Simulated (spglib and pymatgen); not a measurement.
A powder of ZrZn(SO$_{4}$)$_{3}$ is trigonal.

Simulated powder pattern, Co Kα, λ = 1.79026 Å (kinematic, ideal powder, no thermal factors, no anomalous dispersion; the 18 strongest lines at most, above 1 %, up to 2θ = 90°):

```
2θ (°)  I/Imax (%)
------  ----------
16.20           56
22.62           76
23.35           40
27.10          100
32.73           56
36.25           55
36.31           11
40.60           20
41.03           26
52.38           10
53.45           13
54.50          8.6
55.89           19
60.08           23
64.42           13
64.73           19
70.43           13
84.02          9.7
```

Question: Assign Miller indices and find the cell.

Answer: Centring R, a = b = 8.848 Å, c = 22.730 Å, α = β = 90.00°, γ = 120.00°. Lines: 16.20° (0 1 -1 2), 22.62° (1 0 -1 4), 23.35° (1 1 -2 0), 27.10° (1 1 -2 3), 32.73° (0 2 -2 4), 36.25° (1 1 -2 6), 36.31° (2 1 -3 1), 40.60° (2 1 -3 4), 41.03° (3 0 -3 0), 52.38° (1 2 -3 8), 53.45° (1 3 -4 4), 54.50° (0 2 -2 10), 55.89° (2 2 -4 6), 60.08° (2 1 -3 10), 64.42° (3 2 -5 4), 64.73° (4 1 -5 0), 70.43° (1 3 -4 10), 84.02° (5 1 -6 4). The structure behind the pattern has space group R3c, hexagonal axes (No. 161); the lines alone need not fix it.

The structure is the DFT-relaxed one (GGA, GGA+U or r2SCAN) of Materials Project entry mp-2713859. (spglib and pymatgen; tolerance 0.01 Å.)
